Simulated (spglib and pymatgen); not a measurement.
Total pair distribution g(r) of the ideal crystal, all pairs weighted alike, broadened by a Gaussian of σ = 0.08 Å:

(r (Å), g(r)): (2.3, 0.00); (2.4, 0.01); (2.5, 0.15); (2.6, 1.07); (2.7, 2.07); (2.8, 1.23); (2.9, 0.36); (3.0, 1.18); (3.1, 2.25); (3.2, 2.15); (3.3, 1.71); (3.4, 1.56); (3.5, 1.01); (3.6, 0.38); (3.7, 0.45); (3.8, 1.21); (3.9, 1.49); (4.0, 1.10); (4.1, 1.01); (4.2, 1.26); (4.3, 1.38); (4.4, 1.34); (4.5, 1.65); (4.6, 1.48); (4.7, 0.70); (4.8, 0.69); (4.9, 0.67); (5.0, 0.95); (5.1, 1.14); (5.2, 1.06); (5.3, 0.82); (5.4, 0.95); (5.5, 0.91); (5.6, 0.42); (5.7, 0.19); (5.8, 0.16); (5.9, 0.14); (6.0, 0.46)

To which candidate does the pair distribution belong?
A) HfTlCuSe3, Cmcm (No. 63), a = 3.8531 Å, b = 14.9081 Å, c = 10.1465 Å, α = β = γ = 90.00°
B) Hf3Tl2(CuSe4)2, C2/m (No. 12), a = 14.9331 Å, b = 3.8219 Å, c = 14.5027 Å, α = γ = 90.00°, β = 114.65°
C) HfTl2PbSe4, C2/c (No. 15), a = 16.1373 Å, b = 8.5949 Å, c = 7.1119 Å, α = γ = 90.00°, β = 109.04°

C, HfTl2PbSe4, C2/c (No. 15), a = 16.1373 Å, b = 8.5949 Å, c = 7.1119 Å, α = γ = 90.00°, β = 109.04°

Other candidates: Hf3Tl2(CuSe4)2, DFT-relaxed, Materials Project mp-570700; HfTlCuSe3, DFT-relaxed, Materials Project mp-9397.

Structure: Materials Project mp-1189341, relaxed with DFT. (spglib and pymatgen; tolerance 0.01 Å.)
